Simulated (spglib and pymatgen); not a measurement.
```cif
data_Al6Ru4
_chemical_formula_sum 'Al6 Ru4'
_space_group_name_H-M_alt 'I4/mmm'
_space_group_IT_number 139
_space_group_name_Hall '-I 4 2'
_cell_length_a 3.07780
_cell_length_b 3.07780
_cell_length_c 14.28620
_cell_angle_alpha 90.000
_cell_angle_beta 90.000
_cell_angle_gamma 90.000
loop_
_atom_site_label
_atom_site_type_symbol
_atom_site_symmetry_multiplicity
_atom_site_Wyckoff_symbol
_atom_site_fract_x
_atom_site_fract_y
_atom_site_fract_z
_atom_site_occupancy
Al1 Al 2 a 0.00000 0.00000 0.00000 1
Al2 Al 4 e 0.00000 0.00000 0.19382 1
Ru1 Ru 4 e 0.00000 0.00000 0.39413 1
```

Question: Do the factor-group analysis of the Γ-point phonons.

Answer: Point group 4/mmm, 5 atoms in the primitive cell, 15 modes. Γ = 2A1g + 2Eg + 3A2u + 3Eu. Acoustic: A2u + Eu. IR active: 2A2u + 2Eu. Raman active: 2A1g + 2Eg. Silent: none. (Labels as in phonopy's character tables, standard setting.)

Coordinates from mp-1070580 of the Materials Project (computed, not measured). (spglib and pymatgen; tolerance 0.01 Å.)
